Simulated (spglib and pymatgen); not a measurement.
## Cs$_{2}$MnFe(CN)$_{6}$ structure problem

```
Cs2MnFe(CN)6
1.0
    0.00000     5.03545     5.03545
    5.03545     0.00000     5.03545
    5.03545     5.03545     0.00000
Cs Mn Fe C N
2 1 1 6 6
Cartesian
  7.55317   7.55317   7.55317
  2.51772   2.51772   2.51772
  5.03545   5.03545   5.03545
  0.00000   0.00000   0.00000
  1.89132   5.03545   5.03545
  8.17958   5.03545   5.03545
  5.03545   1.89132   5.03545
  5.03545   8.17958   5.03545
  5.03545   5.03545   1.89132
  5.03545   5.03545   8.17958
  6.99756   5.03545   5.03545
  3.07334   5.03545   5.03545
  5.03545   6.99756   5.03545
  5.03545   3.07334   5.03545
  5.03545   5.03545   6.99756
  5.03545   5.03545   3.07334
```

Problem. Compute the reciprocal basis b1, b2, b3 (a_i·b_j = 2π δ_ij).

Solution. rows in 1/Å:
```
-0.6239   0.6239   0.6239
 0.6239  -0.6239   0.6239
 0.6239   0.6239  -0.6239
```

Zone volume 0.9714 Å⁻³.

Problem. Reduce the Γ-centred 8×8×8 Monkhorst–Pack mesh by symmetry and time reversal: how many points are left?

Solution. 29 of 512.

Coordinates from mp-640345 of the Materials Project (computed, not measured). By spglib and pymatgen, symprec 0.01 Å.
